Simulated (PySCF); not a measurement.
Gas-phase reaction: 3 H₃SiCCH + CH₄ ⇌ 3 CH₃SiH + 4 CH

Method: PySCF energies plus ideal-gas RRHO corrections (1 bar). † marks an energy on the PBE0/def2-TZVP geometry and frequencies. Open shells (unrestricted): CH (multiplicity 2, electronic degeneracy 4); the rest are closed-shell singlets. Spin-orbit splitting is ignored; it lowers the true energy and changes the entropy of CH. B3LYP is the form with VWN-RPA correlation. CH₃SiH: computed as isolated molecules; such fragments, hydroxides, amides, oligomers or adducts are transient or little studied in the gas. The harmonic model lacks anharmonicity and excited electronic states, which grow with temperature; levels with a mode under 35 cm⁻¹ are left out. Internal rotation in CH₃SiH is treated as a harmonic vibration of one conformer, which makes the entropy rough. Warning, spin contamination: CH (B3LYP/def2-TZVP†, BLYP/def2-TZVP†, PBE/def2-TZVP†, PBE0/def2-SVP†).

ΔH° and ΔS° at 298 K: B3LYP/def2-TZVP† 2331 kJ, 524 J/K; BLYP/def2-TZVP† 2331 kJ, 524 J/K; PBE/def2-TZVP† 2423 kJ, 524 J/K; PBE0/def2-SVP† 2381 kJ, 524 J/K.

Q: With the heat capacities included, give log10 K (1 bar) at 600, 800, 1200, 1800, 2500 K from B3LYP/def2-TZVP†, BLYP/def2-TZVP†, PBE/def2-TZVP†, PBE0/def2-SVP†.

A: 
```json
[
 {"T (K)": "600", "B3LYP/def2-TZVP†": "-175.3", "BLYP/def2-TZVP†": "-175.3", "PBE/def2-TZVP†": "-183.3", "PBE0/def2-SVP†": "-179.7"},
 {"T (K)": "800", "B3LYP/def2-TZVP†": "-124.5", "BLYP/def2-TZVP†": "-124.5", "PBE/def2-TZVP†": "-130.5", "PBE0/def2-SVP†": "-127.8"},
 {"T (K)": "1200", "B3LYP/def2-TZVP†": "-73.7", "BLYP/def2-TZVP†": "-73.8", "PBE/def2-TZVP†": "-77.8", "PBE0/def2-SVP†": "-75.9"},
 {"T (K)": "1800", "B3LYP/def2-TZVP†": "-40.1", "BLYP/def2-TZVP†": "-40.1", "PBE/def2-TZVP†": "-42.8", "PBE0/def2-SVP†": "-41.6"},
 {"T (K)": "2500", "B3LYP/def2-TZVP†": "-21.4", "BLYP/def2-TZVP†": "-21.4", "PBE/def2-TZVP†": "-23.4", "PBE0/def2-SVP†": "-22.5"}
]
```
